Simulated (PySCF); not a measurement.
Gas-phase reaction: 2 H₃SiGeH₃ = Ge₂H₆ + Si₂H₆

Energies from PySCF, thermal terms from the rigid-rotor harmonic-oscillator model, ideal gas at 1 bar. † marks an energy on the PBE0/def2-TZVP geometry and frequencies; other levels use their own. MP2 and CCSD(T) freeze the core. All species are closed-shell singlets. B3LYP is the form with VWN-RPA correlation. Ge: all electrons, no relativistic terms. MP2 isn't extrapolated to the basis-set limit. CCSD(T) isn't extrapolated to the basis-set limit.

B3LYP/def2-TZVP† gives ΔH°(298 K) = 0 kJ.

Question: What do MP2/def2-TZVPP†, CCSD(T)/def2-SVP†, PBE0/def2-TZVP give?

Answer: MP2/def2-TZVPP†: 0 kJ; CCSD(T)/def2-SVP†: -1 kJ; PBE0/def2-TZVP: 0 kJ. For scale, ΔH°(298 K) is 0 kJ at this level, 1 kJ at ωB97M-V/def2-TZVP†, and runs from -3 to 2 kJ over the 19 levels computed.
